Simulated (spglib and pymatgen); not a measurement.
**RbCu$_{4}$Se$_{3}$ in P4/mmm**

```cif
data_Cu4RbSe3
_chemical_formula_sum 'Rb1 Cu4 Se3'
_space_group_name_H-M_alt 'P4/mmm'
_space_group_IT_number 123
_space_group_name_Hall '-P 4 2'
_cell_length_a 4.00914
_cell_length_b 4.00914
_cell_length_c 10.02417
_cell_angle_alpha 90.000
_cell_angle_beta 90.000
_cell_angle_gamma 90.000
loop_
_atom_site_label
_atom_site_type_symbol
_atom_site_symmetry_multiplicity
_atom_site_Wyckoff_symbol
_atom_site_fract_x
_atom_site_fract_y
_atom_site_fract_z
_atom_site_occupancy
Rb1 Rb 1 b 0.00000 0.00000 0.50000 1
Cu1 Cu 4 i 0.00000 0.50000 0.15616 1
Se1 Se 1 a 0.00000 0.00000 0.00000 1
Se2 Se 2 h 0.50000 0.50000 0.29031 1
```

### Question
Do the factor-group analysis of the Γ-point phonons.

### Answer
Point group 4/mmm, 8 atoms in the primitive cell, 24 modes. Γ = 2A1g + B1g + 3Eg + 4A2u + B2u + 5Eu. Acoustic: A2u + Eu. IR active: 3A2u + 4Eu. Raman active: 2A1g + B1g + 3Eg. Silent: B2u. (Labels as in phonopy's character tables, standard setting.)

Coordinates from mp-1078762 of the Materials Project (computed, not measured). By spglib and pymatgen, symprec 0.01 Å.
